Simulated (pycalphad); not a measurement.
CALPHAD calculation (pycalphad, COST 507 light-alloy database (1999)), 1 atm. These are 1990s assessments: newer ones move some temperatures and phases. Diffusion is slow at the low end, where real alloys seldom reach equilibrium.

Molar enthalpy of Nb-8.8Ti (at.%) in equilibrium (SER reference):

| T (°C) | H (kJ/mol) | phases |
|---|---|---|
| 2727 | 118.60 | liquid |
| 2577 | 112.27 | liquid |
| 2502 | 109.11 | liquid |
| 2427 | 105.96 | liquid |
| 2277 | 71.65 | bcc |
| 2202 | 68.71 | bcc |
| 2127 | 65.83 | bcc |
| 1977 | 60.22 | bcc |
| 1827 | 54.82 | bcc |
| 1677 | 49.63 | bcc |
| 1527 | 44.62 | bcc |
| 1377 | 39.79 | bcc |
| 1227 | 35.12 | bcc |
| 1077 | 30.60 | bcc |
| 927 | 26.20 | bcc |
| 777 | 21.91 | bcc |
| 627 | 17.72 | bcc |
| 477 | 13.62 | bcc |
| 327 | 8.39 | bcc + hcp |

Cooling from 2427 °C to 2277 °C, across the freezing range, releases 34.3 kJ/mol, or 386 J/g. The slope is 42 J/(mol K) in the liquid and 39 J/(mol K) just below the solidus, where it includes any heat of precipitation. Liquidus 2392 °C, solidus 2335 °C. Changes were sought between steps of 75 K, so a narrower field can be missed.
